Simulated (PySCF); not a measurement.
SiF₃Cl, SMILES F[Si](F)(F)Cl. Geometry: B3LYP-D3(BJ)/def2-SVP.

Method: PySCF with B3LYP-D3(BJ)/def2-SVP.

Harmonic wavenumbers (cm⁻¹): 211, 211, 329, 329, 336, 582, 871, 1009, 1009. Rotational constants (GHz): 3.968, 2.372, 2.372; symmetry number 3.

**Question.** Work out the zero-point energy and the ideal-gas rigid-rotor harmonic-oscillator thermochemistry at 298.15 K and 1 atm.

**Answer.** ZPE = ½ Σ hcν = ½ × 4889 cm⁻¹ = 29.24 kJ/mol. H − E(el) = 45.81 kJ/mol. Entropy in J/(mol K): translation 168.51, rotation 104.12, vibration 36.14, total 308.77. G − E(el) = -46.25 kJ/mol. Cp = 78.57 J/(mol K).
